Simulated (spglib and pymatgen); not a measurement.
Space group P6₃/mcm (No. 193); a = b = 8.044 Å, c = 5.426 Å, α = β = 90.00°, γ = 120.00°

| atom | site | symmetry | x | y | z |
|---|---|---|---|---|---|
| Ti | 6g | m2m | 0.2434 | 0.2434 | 0.7500 |
| Ti | 4d | 3.2 | 0.3333 | 0.6667 | 0.0000 |
| Sn | 6g | m2m | 0.3914 | 0.3914 | 0.2500 |

In the conventional cell, repeated periodically, the Sn atom at (0.3914, 0.3914, 0.2500) of the first cell is replaced by Sc; no atom relaxes.

Problem. Which space group has the crystal after this change?

Solution. Orthorhombic, point group mm2 (order 4, from 24), Pearson symbol oS32. (No energy is implied.) Sites in one of the equivalent settings:

Space group Amm2 (No. 38); a = 5.4258 Å, b = 13.9327 Å, c = 8.0440 Å, α = β = γ = 90.00°

```tsv
atom	site	symmetry	x	y	z
Ti	4d	m..	0.0000	0.1217	0.1217
Ti	4e	m..	0.5000	0.3783	0.3783
Ti	2b	mm2	0.5000	0.5000	0.7434
Ti	2a	mm2	0.0000	0.0000	0.7566
Ti	8f	1	0.2500	0.3333	0.0000
Sn	4d	m..	0.0000	0.3043	0.3043
Sn	4e	m..	0.5000	0.1957	0.1957
Sn	2b	mm2	0.5000	0.5000	0.1086
Sc	2a	mm2	0.0000	0.0000	0.3914
```

Coordinates from mp-20847 of the Materials Project (computed, not measured). Worked out with spglib and pymatgen to 0.01 Å.
